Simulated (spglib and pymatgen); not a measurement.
Ca$_{2}$GePd$_{3}$ in R-3m

```cif
data_Ca6Ge3Pd9
_chemical_formula_sum 'Ca6 Ge3 Pd9'
_space_group_name_H-M_alt 'R-3m :H'
_space_group_IT_number 166
_space_group_name_Hall '-R 3 2"'
_cell_length_a 5.61138
_cell_length_b 5.61138
_cell_length_c 12.37494
_cell_angle_alpha 90.000
_cell_angle_beta 90.000
_cell_angle_gamma 120.000
loop_
_atom_site_label
_atom_site_type_symbol
_atom_site_symmetry_multiplicity
_atom_site_Wyckoff_symbol
_atom_site_fract_x
_atom_site_fract_y
_atom_site_fract_z
_atom_site_occupancy
Ca1 Ca 6 c 0.00000 0.00000 0.12795 1
Ge1 Ge 3 b 0.00000 0.00000 0.50000 1
Pd1 Pd 9 e 0.00000 0.50000 0.00000 1
```

Task: What layers does a cut along (001) meet, and what is the surface unit cell?

Result: Surface mesh 5.611 Å × 5.611 Å, angle 120.0°, area 27.27 Å². The stacking repeats (up to a lateral shift) every 4.125 Å. Layers (atoms within 0.1 Å grouped), per mesh:

```tsv
layer	height (Å)	atoms	gap to next (Å)
1	0.00	Pd3	1.58
2	1.58	Ca	0.48
3	2.06	Ge	0.48
4	2.54	Ca	1.58
```

Coordinates from mp-1071127 of the Materials Project (computed, not measured). By spglib and pymatgen, symprec 0.01 Å.
